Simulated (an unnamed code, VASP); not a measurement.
## Ta2P2CCl2 (blue phosphorene under Ta2CCl2 MXene, AC) in two plane-wave programs

One calculation is typed for both programs; each brings its own data sets. How far apart do they land? The structure shown is the start of the unnamed-code relaxation below; VASP solves that cell, so the two are compared at the walk's first step.

Calculated with the unnamed code; plane waves, with VASP 6.6.1 beside it; PBE with D3(BJ).

## (1) Starting point

The cell holds 7 atoms: 2 P, 2 Cl, 2 Ta and 1 C. Its edges and angles: a = 3.253 Å, b = 3.253 Å, c = 51.819 Å, α = 90.0°, β = 90.0°, γ = 120.0°. Vacuum lies along c.

## (2) the unnamed code: relaxation, PBE with D3(BJ)

The unnamed code runs on its default PAW (the set named soft_2) files.

The two programs are compared at the cell with which this relaxation starts, whose forces are those of its first step.

Input file input.yaml:

```yaml
crystal:
  lattice:
    - [3.25304, 0.0, 0.0]
    - [-1.62652, 2.8172152795, 0.0]
    - [0.0, 0.0, 51.8191262594]
  atoms:
    - { symbol: P, position: [0.6666666667, 0.3333333333, 0.3994664035] }
    - { symbol: P, position: [0.3333333333, 0.6666666667, 0.423395792] }
    - { symbol: Cl, position: [0.0, 0.0, 0.4841841577] }
    - { symbol: Ta, position: [0.3333333333, 0.6666666667, 0.5177941013] }
    - { symbol: C, position: [0.6666666667, 0.3333333333, 0.5423588771] }
    - { symbol: Ta, position: [0.0, 0.0, 0.5669236529] }
    - { symbol: Cl, position: [0.3333333333, 0.6666666667, 0.6005335965] }
  periodic: [true, true, false]
kpoints:
  mp_grid: { grid: [12, 12, 1] }
hamiltonian:
  xc: pbe
  dispersion: d3bj
scf:
  occupations: { method: fermi_dirac, width: 0.05 }
  convergence: { dr2_threshold: 1.0e-09 }
relax:
  f_tol: 0.004
  max_steps: 90
  cell: {}
output:
  write_potential: true
  write_density: true
  volumetric_format: npy
```

Command:

```bash
> dft run input.yaml --threads 4 --pin off --max-ram 12288MiB --backend cpu --events-out ev --progress --plain --runs-dir out
```

Numbers of over 12 decimals in the logs are rounded to 6 here.

Log:

```text
Warning: relax.cell: scf.convergence.dr2_threshold = 1e-9 eV is looser than the 1.67889575433e-10 eV advised for a relaxation that steers and ends on the stress (1e-10 eV for each atom of the cell: 7, times the square of relax.cell.stress_2d_tol = 0.05 N/m over 20.4 Å (the atoms' height at the walk's start and 5 Å past either face), 2.449e-2 GPa, over a crystal's default 0.05). What an SCF threshold leaves in a stress goes as its square root, and in the free energy as the threshold itself, and one threshold admits the most on a small cell: [figures from the program's tests cut] Set scf.convergence.dr2_threshold to 1.67889575433e-10 eV or tighter. [rest of the remark cut]
Engine: dft, aarch64-unknown-linux-gnu
Pseudopotentials: kind: paw
Pseudopotential: P, paw, valence charge 5, recommended cutoff 420 eV (normal), P.paw
Pseudopotential: Cl, paw, valence charge 7, recommended cutoff 420 eV (normal), Cl.paw
Pseudopotential: Ta, paw, valence charge 13, recommended cutoff 420 eV (normal), Ta.paw
Pseudopotential: C, paw, valence charge 4, recommended cutoff 420 eV (normal), C.paw
Functional definition: PBE
  parameter kappa = 0.804
  parameter beta = 0.066725
  exchange = pbe_x(kappa = kappa, mu = beta*pi^2/3)
  correlation = pbe_c(beta = beta)
Crystal: 7 atoms, lattice volume = 474.897 Å³
Basis set: ecut = 420 eV, 9437 PW (Γ), exchange–correlation on 48×48×720 points (8 copies of the dense FFT grid, shifted against one another)
Bands: 34, of which v1, the nominal top of the filled ones, is band 27 counted from 1 (26 counted from 0)
Symmetry: 6 space group operations
Space group: P3m1 (ITA 156), of the structure as read, at distance tolerance 7.8e-5 Å
k-points: 19 of 144 (time reversal used)
Non-local potential: P, projectors of the file, l = 0: 2, l = 1: 2, l = 2: 2
Non-local potential: Cl, projectors of the file, l = 0: 2, l = 1: 2, l = 2: 2
Non-local potential: Ta, projectors of the file, l = 0: 3, l = 1: 2, l = 2: 2, l = 3: 1
Non-local potential: C, projectors of the file, l = 0: 2, l = 1: 2, l = 2: 1
PAW form: soft (Blöchl's): semilocal exchange-correlation on the pseudo side does not see the compensation charge
PAW one-centre angular grid: P, 110 points (default); XC on 64 Gauss nodes
PAW one-centre angular grid: Cl, 110 points (default); XC on 64 Gauss nodes
PAW one-centre angular grid: Ta, 590 points (default); XC on 64 Gauss nodes
PAW one-centre angular grid: C, 110 points (default); XC on 64 Gauss nodes
Initial density: superposition of atomic densities (neutral atoms: chi_scale 0, normalization atom), corrected by the library's trained network
Initial wavefunctions: pseudopotential atomic-orbital guess
Functional: x = pbe(κ = 0.804, μ = 0.219515), c = pbe(β = 0.066725)
SCF iter   1: F=—  HF=-23791.673740 eV  |F-HF|=—  |Δ(HF+E_count)|=         —  Δρ=3.99e-3  dr2=9.00e-1  ethr=1.77e-3  ⟨swp⟩=14.3  Hψ=5140  notcnv=0  defer=2
preconditioner: auto → LDOS  [metal: Δε(μ)=0.033 eV  Ē_g=8.901 eV  σ=0.050 eV  W_gap=0.16  n_scr=30 (ndim 8)  ℏωp=10.5 eV  f_vac=0.725  D(μ)=2.71/eV (n_scr^D=16)  β→1.0]
SCF iter   2: F=—  HF=-23791.856049 eV  |F-HF|=—  |Δ(HF+E_count)|=   1.82e-1  Δρ=6.70e-3  dr2=1.54e1  ethr=1.67e-3  ⟨swp⟩=4.2  Hψ=1241  notcnv=0  defer=9  recentre
SCF iter   3: F=—  HF=-23791.621973 eV  |F-HF|=—  |Δ(HF+E_count)|=   2.34e-1  Δρ=2.52e-3  dr2=3.98e-1  ethr=1.67e-3  ⟨swp⟩=3.9  Hψ=1193  notcnv=0  defer=1
SCF iter   4: F=—  HF=-23791.595850 eV  |F-HF|=—  |Δ(HF+E_count)|=   2.61e-2  Δρ=1.52e-3  dr2=2.84e-1  ethr=7.38e-4  ⟨swp⟩=3.1  Hψ=965  notcnv=0  defer=4
SCF iter   5: F=—  HF=-23791.581921 eV  |F-HF|=—  |Δ(HF+E_count)|=   1.39e-2  Δρ=8.71e-4  dr2=1.52e-1  ethr=5.25e-4  ⟨swp⟩=2.9  Hψ=939  notcnv=0  defer=6
SCF iter   6: F=—  HF=-23791.575820 eV  |F-HF|=—  |Δ(HF+E_count)|=   6.10e-3  Δρ=5.60e-4  dr2=6.97e-2  ethr=2.82e-4  ⟨swp⟩=2.9  Hψ=887  notcnv=0  defer=6
SCF iter   7: F=—  HF=-23791.573672 eV  |F-HF|=—  |Δ(HF+E_count)|=   2.15e-3  Δρ=2.60e-4  dr2=4.62e-3  ethr=1.29e-4  ⟨swp⟩=2.2  Hψ=813  notcnv=0  defer=5
SCF iter   8: F=—  HF=-23791.573791 eV  |F-HF|=—  |Δ(HF+E_count)|=   1.20e-4  Δρ=1.41e-4  dr2=9.62e-4  ethr=8.55e-6  ⟨swp⟩=3.1  Hψ=1063  notcnv=0  defer=5
SCF iter   9: F=—  HF=-23791.573733 eV  |F-HF|=—  |Δ(HF+E_count)|=   5.84e-5  Δρ=4.81e-5  dr2=1.50e-4  ethr=1.78e-6  ⟨swp⟩=2.9  Hψ=1022  notcnv=0  defer=5
[...]
SCF iter   5: F=—  HF=-23792.468843 eV  |F-HF|=—  |Δ(HF+E_count)|=   2.39e-9  Δρ=5.36e-7  dr2=1.76e-9  ethr=4.42e-10  ⟨swp⟩=3.2  Hψ=933  notcnv=0
SCF iter   6: F=-23792.468843 eV  HF=-23792.468843 eV  |F-HF|=2.90e-9  |Δ(HF+E_count)|=   6.26e-9  Δρ=2.57e-7  dr2=4.47e-10  ethr=1.85e-12  ⟨swp⟩=14.0  Hψ=6290  notcnv=0
SCF 8 converged in 6 iterations: F = -23792.468843 eV  dr2 = 4.47e-10
relax step   8: F+E_penalty+E_count = -23792.46884253 eV  Δ(F+E_penalty+E_count) = -9.603e-6 eV  max|allowed force component| = 3.495e-4 eV/Å  Δτ_max = 0.0008 Å  P = -0.002 N/m  Ω = 481.970 Å³  energy of the carried Pulay correction = -7.673e-4 eV  fix = [c, alpha, beta]  reactions: c -0.000 N/m  (6 SCF iters, accepted)
Initial wavefunctions: pseudopotential atomic-orbital guess (no wavefunctions were taken with the density)
iter 1 solved again at ethr=1.13e-7 eV; its pass at ethr=3.10e-3 eV (dr2=6.09e-5 eV) is discarded
SCF iter   1: F=—  HF=-23792.468601 eV  |F-HF|=—  |Δ(HF+E_count)|=         —  Δρ=5.24e-5  dr2=4.89e-7  ethr=1.13e-7  ⟨swp⟩=7.1  Hψ=8553  notcnv=0
SCF iter   2: F=—  HF=-23792.469750 eV  |F-HF|=—  |Δ(HF+E_count)|=   1.15e-3  Δρ=4.98e-6  dr2=1.64e-7  ethr=9.05e-10  ⟨swp⟩=4.9  Hψ=1990  notcnv=0
SCF iter   3: F=—  HF=-23792.469746 eV  |F-HF|=—  |Δ(HF+E_count)|=   4.15e-6  Δρ=3.69e-6  dr2=9.95e-8  ethr=3.04e-10  ⟨swp⟩=3.5  Hψ=1366  notcnv=0
SCF iter   4: F=—  HF=-23792.469749 eV  |F-HF|=—  |Δ(HF+E_count)|=   3.35e-6  Δρ=1.42e-6  dr2=1.39e-8  ethr=1.84e-10  ⟨swp⟩=2.3  Hψ=986  notcnv=0
SCF iter   5: F=—  HF=-23792.469750 eV  |F-HF|=—  |Δ(HF+E_count)|=   6.73e-7  Δρ=3.91e-7  dr2=1.45e-9  ethr=2.57e-11  ⟨swp⟩=3.1  Hψ=1232  notcnv=0
SCF iter   6: F=-23792.469750 eV  HF=-23792.469750 eV  |F-HF|=8.81e-9  |Δ(HF+E_count)|=   9.85e-8  Δρ=1.05e-7  dr2=7.64e-11  ethr=1.85e-12  ⟨swp⟩=19.6  Hψ=6493  notcnv=0
SCF 9 converged in 6 iterations: F = -23792.469750 eV  dr2 = 7.64e-11
relax step   9: F+E_penalty+E_count = -23792.46975024 eV  Δ(F+E_penalty+E_count) = -9.077e-4 eV  max|allowed force component| = 4.243e-4 eV/Å  Δτ_max = 0.0000 Å  P = +0.020 N/m  Ω = 481.970 Å³  fix = [c, alpha, beta]  reactions: c +0.000 N/m  stress off target by 2.00e-2 N/m on what of the cell is left free  SCF on the basis re-selected at this cell (its energy is not comparable with the rows above)  (6 SCF iters)
basis re-selected at this cell: Δ(F+E_penalty+E_count) = -9.077e-4 eV, ΔP = +0.022 N/m vs the last step (what re-selecting the basis moved, of the pressure what is left beyond the Pulay correction that the steps carried, after the strain that the cell walked since its last selection, with what the two solves' SCF thresholds leave and, on support functions, any second-order correction that the steps lacked; it is no m [...]
WARN: The input density's exchange-correlation potential varies sharply where the density is thin. Do not read a vacuum level from v_tot or v_xc, or from such a field of the output density. On a cell that repeats whose density bears no net charge and no dipole along the vacuum's axis use v_es (v_loc + v_h of the components); under efield.dipole_correction with no amplitude use v_es + v_field, which holds any external [...]
SCF converged after 6 iterations
Free energy (F): -23792.469750 eV
Harris-Foulkes:  -23792.469750 eV  (|F-HF|=8.81e-9)
Internal energy: -23792.459804 eV  (E = F + TS)
E sigma→0 (E₀):  -23792.464777 eV
Entropy (-TS):   -0.009946 eV (-1.421 meV/atom)
Fermi energy:    -4.015890 eV
--- Per-component energies (eV) ---
  E_band       = -1202.648021
  E_kinetic    = 1289.374198
  E_local      = -270339.658501  (includes V_loc(G=0)·N_el)
  E_nonlocal   = 181.742982
  E_hartree    = 134372.180682
  E_xc         = -824.104193
  E_vxc        = -835.892162  (∫ρ·V_xc dr)
  E_paw        = -19350.407018  (= ΣΔE_a)
  E_vpaw       = -242.577090  (= ΣTr[D̂ρ^β])
  E_aug_tail   = 0.000465  (compensation charges beyond the density's cutoff)
  E_ewald      = 130880.631333
  E_disp       = -2.219752  (pairwise vdW)
  E_smearing   = -0.009946  (= −TS)
  E_closure    = -0.000000  (closes the sum)
  Σ components = -23792.469750   (vs F -23792.469750, Δ=0.00e0)
--- Forces (eV/Å), atoms counted from 1 ---
  atom   1  P      0.00000000    -0.00000000     0.00024439
  atom   2  P      0.00000000     0.00000000    -0.00040305
  atom   3  Cl     0.00000000    -0.00000000     0.00042427
  atom   4  Ta     0.00000000     0.00000000     0.00004203
  atom   5  C      0.00000000     0.00000000    -0.00029663
  atom   6  Ta     0.00000000    -0.00000000     0.00007867
  atom   7  Cl     0.00000000     0.00000000    -0.00008993
  max |Σ_I F_I| component: 2.51e-7 eV/Å
--- 2D stress c σ (N/m, compression-positive) ---
        0.019999      -0.000000      -0.000000
        0.000000       0.019999      -0.000000
       -0.000000      -0.000000       0.000000
  P = ½ c Tr σ = 0.0200 N/m
--- Band table (eV; the first three rows and the last of 19) ---
  k-point 0: bands = [... 23 lower, -5.9466, -5.9466, -5.8165, -5.8165, -4.5059, -2.8881, -2.8881, -2.7989, ... 3 higher]
  k-point 1: bands = [... 23 lower, -6.1947, -6.0139, -5.9525, -5.6272, -4.4700, -3.1718, -2.8677, -2.3603, ... 3 higher]
  k-point 2: bands = [... 23 lower, -6.7309, -6.4443, -5.8824, -5.1590, -4.3864, -3.3538, -2.8779, -2.7730, ... 3 higher]
  k-point 18: bands = [... 23 lower, -7.5628, -7.5271, -5.0456, -4.7222, -4.7081, -3.5998, -2.3242, -1.8662, ... 3 higher]
  the weakly bound empty levels are not read free of the cell's end (no_gap_told)
--- Relaxed structure (8 steps of the walk, 8 accepted, 1 SCFs on fresh bases) ---
  F+E_penalty+E_count = -23792.46975024 eV   max|allowed force component| = 4.243e-4 eV/Å   (the final SCF, on the basis selected at the relaxed cell)
  cell:  # Å, volume = 481.9697 Å³
    - [3.277174, 0, 0]
    - [-1.638587, 2.838116, 0]
    - [0, 0, 51.8191262594]
  atoms:
    - { symbol: P, position: [0.666667, 0.333333, 0.401081] }
    - { symbol: P, position: [0.333333, 0.666667, 0.424896] }
    - { symbol: Cl, position: [-3.700743415363336e-17, -1.850371707762447e-17, 0.486149] }
    - { symbol: Ta, position: [0.333333, 0.666667, 0.520873] }
    - { symbol: C, position: [0.666667, 0.333333, 0.541715] }
    - { symbol: Ta, position: [-3.700743415363336e-17, -1.8503717077624468e-17, 0.562436] }
    - { symbol: Cl, position: [0.333333, 0.666667, 0.597507] }
```

Elapsed: 95 s, on 4 threads of Arm Neoverse V2, shared host; peak memory 0.93 GiB.

(Continued in part 2 of 2.)

[Lines on the potential files, build, host, timing and source positions are cut from VASP's logs without a mark.]

[Logs are printed without paths, hosts, clocks, repeated set-up lines and the standing remarks that a program may print on its own settings, such as how far it seeks lower states.]

[Hosts, paths, dates, database ids (printed as entryN), source tags and the programs' standing remarks are cut or masked in the printed files.]

[VASP runs that did not converge can be left out without a line of their own.]
